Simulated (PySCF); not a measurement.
Gas-phase reaction: 2 WO2(OH)2 → W2O6 + 2 H2 + 2 O

Energies from PySCF (xtb for GFN2), thermal terms from the rigid-rotor harmonic-oscillator model, ideal gas at 1 bar. † marks an energy on the PBE0/def2-TZVP geometry and frequencies; other levels use their own. MP2 and CCSD(T) freeze the core. Open shells (unrestricted): O (multiplicity 3, electronic degeneracy 9); the rest are closed-shell singlets. GFN2 has no spin-polarisation term. Spin-orbit splitting is ignored; it lowers the true energy and changes the entropy of O. W: scalar-relativistic def2 core potential, no spin-orbit coupling. No R ln 2 is added for the mirror-image form of WO2(OH)2. W2O6: computed as isolated molecules; such fragments, hydroxides, amides, oligomers or adducts are transient or little studied in the gas. MP2 isn't extrapolated to the basis-set limit; its ΔH°(298 K) is 1070.9 kJ in def2-SVP and 1133.4 kJ in def2-TZVPP. CCSD(T) isn't extrapolated to the basis-set limit. The harmonic model lacks anharmonicity and excited electronic states, which grow with temperature; levels with a mode under 35 cm⁻¹ are left out. Soft modes under 120 cm⁻¹ make the harmonic entropy rough for W2O6. Warning, large T1 diagnostic: W2O6, WO2(OH)2 (CCSD(T)/def2-SVP†). Warning, point group unlike the PBE0 one: WO2(OH)2 (GFN2-xTB).

ΔH° and ΔS° at 298 K: CCSD(T)/def2-SVP† 1031 kJ, 306 J/K; GFN2-xTB 1814 kJ, 307 J/K; MP2/def2-TZVPP† 1133 kJ, 306 J/K; PBE/def2-SVP 1212 kJ, 300 J/K; PBE/def2-TZVP† 1184 kJ, 306 J/K.

Problem. With the heat capacities included, give log10 K (1 bar) at 500, 1000, 1400, 1600, 2000 K from CCSD(T)/def2-SVP†, GFN2-xTB, MP2/def2-TZVPP†, PBE/def2-SVP, PBE/def2-TZVP†.

Solution. 
```csv
T (K),CCSD(T)/def2-SVP†,GFN2-xTB,MP2/def2-TZVPP†,PBE/def2-SVP,PBE/def2-TZVP†
500,-91.6,-173.4,-102.3,-110.9,-107.6
1000,-37.5,-78.4,-42.8,-47.3,-45.5
1400,-22.0,-51.3,-25.8,-29.2,-27.7
1600,-17.2,-42.8,-20.5,-23.5,-22.2
2000,-10.4,-31.0,-13.1,-15.6,-14.4
```
